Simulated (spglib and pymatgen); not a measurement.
Simulated powder pattern, Cu Kα1, λ = 1.54056 Å (kinematic, ideal powder, no thermal factors, no anomalous dispersion; the 14 strongest lines at most, above 1 %, up to 2θ = 90°):

| 2θ (°) | I/Imax (%) |
|---|---|
| 19.50 | 30 |
| 28.43 | 12 |
| 34.11 | 18 |
| 39.59 | 28 |
| 40.12 | 100 |
| 41.67 | 34 |
| 44.98 | 47 |
| 54.90 | 9.0 |
| 58.83 | 17 |
| 65.12 | 23 |
| 71.82 | 19 |
| 75.01 | 15 |
| 78.39 | 8.6 |
| 86.62 | 24 |

Question: Which structure gives this pattern?
A. Y7Rh3, P6₃mc (No. 186), a = b = 9.8142 Å, c = 6.2386 Å, α = β = 90.00°, γ = 120.00°
B. Y2Se3, Fddd, origin choice 1 (No. 70), a = 8.2262 Å, b = 11.5296 Å, c = 24.5293 Å, α = β = γ = 90.00°
C. YRh3, P6₃/mmc (No. 194), a = b = 5.2294 Å, c = 17.3811 Å, α = β = 90.00°, γ = 120.00°
D. YRh5, P6/mmm (No. 191), a = b = 5.2532 Å, c = 4.3311 Å, α = β = 90.00°, γ = 120.00°

Answer: D, YRh5, P6/mmm (No. 191), a = b = 5.2532 Å, c = 4.3311 Å, α = β = 90.00°, γ = 120.00°

Other candidates: Y7Rh3, DFT-relaxed, Materials Project mp-1189474; Y2Se3, DFT-relaxed, Materials Project mp-1105821; YRh3, DFT-relaxed, Materials Project mp-1191413.

Structure: Materials Project mp-11565, relaxed with DFT. Analysis: spglib and pymatgen, 0.01 Å.
